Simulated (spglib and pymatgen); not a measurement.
Space group Pnma (No. 62); a = 5.5200 Å, b = 7.7747 Å, c = 5.4539 Å, α = 90.00°, β = 90.00°, γ = 90.00°

```
atom  site  symmetry       x       y       z
----  ----  --------  ------  ------  ------
Na      4c       .m.  0.0248  0.2500  0.0049
Ta      4b        -1  0.0000  0.0000  0.5000
O       8d         1  0.2892  0.0361  0.2903
O       4c       .m.  0.0147  0.7500  0.4294
```

**Question.** With the formal charges Na +1, Ta +5, O -2, give the electrostatic site potentials and the Ewald energy per formula unit.

**Answer.** Ewald energy -213.05 eV per NaTaO3 (-20556 kJ/mol). Potentials: Na (4c) -13.46 V, Ta (4b) -52.16 V, O (8d) 25.29 V, O (4c) 25.34 V (zero of potential: the cell average). This is the point-charge term alone, without repulsion, polarisation or covalency.

The structure is the DFT-relaxed one (GGA, GGA+U or r2SCAN) of Materials Project entry mp-3858. Worked out with spglib and pymatgen to 0.01 Å.
